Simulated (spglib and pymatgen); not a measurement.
## Ho₂Al₃Fe in R-3m

Space group R-3m, hexagonal axes (No. 166); a = 5.505 Å, b = 5.505 Å, c = 13.043 Å, α = 90.00°, β = 90.00°, γ = 120.00°

```tsv
atom	site	symmetry	x	y	z
Ho	6c	3m	0.0000	0.0000	0.3741
Al	9d	.2/m	0.5000	0.5000	0.5000
Fe	3a	-3m	0.0000	0.0000	0.0000
```

What layers does a cut along (110) meet, and what is the surface unit cell?

Surface mesh 5.386 Å × 7.702 Å, angle 91.8°, area 41.46 Å². The stacking repeats (up to a lateral shift) every 2.753 Å. Layers (atoms within 0.1 Å grouped), per mesh:

```json
[
 {"layer": "1", "height (Å)": "0.00", "atoms": "Al2", "gap to next (Å)": "1.38"},
 {"layer": "2", "height (Å)": "1.38", "atoms": "Fe Ho2 Al", "gap to next (Å)": "1.38"}
]
```

Structure: Materials Project mp-1224034, relaxed with DFT. By spglib and pymatgen, symprec 0.01 Å.
